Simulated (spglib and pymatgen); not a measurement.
**Co$_{3}$S$_{4}$ structure problem**

A powder of Co₃S₄ is cubic.

Simulated powder pattern, Cu Kα, λ = 1.54184 Å (kinematic, ideal powder, no thermal factors, no anomalous dispersion; the 18 strongest lines at most, above 1 %, up to 2θ = 90°):

```csv
2θ (°),I/Imax (%)
16.21,20
26.62,32
31.32,100
37.99,50
46.99,11
50.03,51
54.82,84
57.56,3.2
61.95,3.5
64.50,12
68.64,8.9
71.07,3.8
75.03,6.6
77.38,16
81.24,11
87.35,3.6
89.62,12
```

Problem. Assign Miller indices and find the cell.

Solution. With 1/d² = (h² + k² + l²)/a², the values of sin²θ stand in the ratios 3 : 8 : 11 : 16 : 24 : 27 : 32 : 35 : 40 : 43 : 48 : 51 : 56 : 59 : 64 : 72 : 75. Centring F, a = b = c = 9.4730 Å, α = β = γ = 90.00°. Lines: 16.21° (111), 26.62° (220), 31.32° (311), 37.99° (400), 46.99° (422), 50.03° (511)+(333), 54.82° (440), 57.56° (531), 61.95° (620), 64.50° (533), 68.64° (444), 71.07° (551)+(711), 75.03° (642), 77.38° (553)+(731), 81.24° (800), 87.35° (822)+(660), 89.62° (751)+(555). The structure behind the pattern has space group Fd-3m, origin choice 1 (No. 227); the lines alone need not fix it.

Coordinates from mp-943 of the Materials Project (computed, not measured). Analysis: spglib and pymatgen, 0.01 Å.
